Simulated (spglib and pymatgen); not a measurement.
```yaml
crystal:
  lattice:
    - [4.97817, 0.00000, 0.00000]
    - [0.00000, 4.97817, 0.00000]
    - [0.00000, 0.00000, 12.31707]
  atoms:
    - { symbol: Ba, position: [0.50000, 0.00000, 0.24946] }
    - { symbol: Ba, position: [0.00000, 0.50000, 0.75054] }
    - { symbol: Mg, position: [0.00000, 0.50000, 0.36452] }
    - { symbol: Mg, position: [0.50000, 0.00000, 0.63548] }
    - { symbol: Mg, position: [0.00000, 0.00000, 0.00000] }
    - { symbol: Mg, position: [0.50000, 0.50000, 0.00000] }
    - { symbol: Pb, position: [0.00000, 0.00000, 0.50000] }
    - { symbol: Pb, position: [0.50000, 0.50000, 0.50000] }
    - { symbol: Pb, position: [0.50000, 0.00000, 0.86635] }
    - { symbol: Pb, position: [0.00000, 0.50000, 0.13365] }
```

Give the reciprocal lattice vectors (with 2π) and the volume of the Brillouin zone.

rows in 1/Å:
```
1.2621  0.0000  0.0000
0.0000  1.2621  0.0000
0.0000  0.0000  0.5101
```

Zone volume 0.8126 Å⁻³.

How many irreducible k-points remain of a Γ-centred 5×5×2 mesh, with time reversal?

12 of 50.

The structure is the DFT-relaxed one (GGA, GGA+U or r2SCAN) of Materials Project entry mp-20452. By spglib and pymatgen, symprec 0.01 Å.
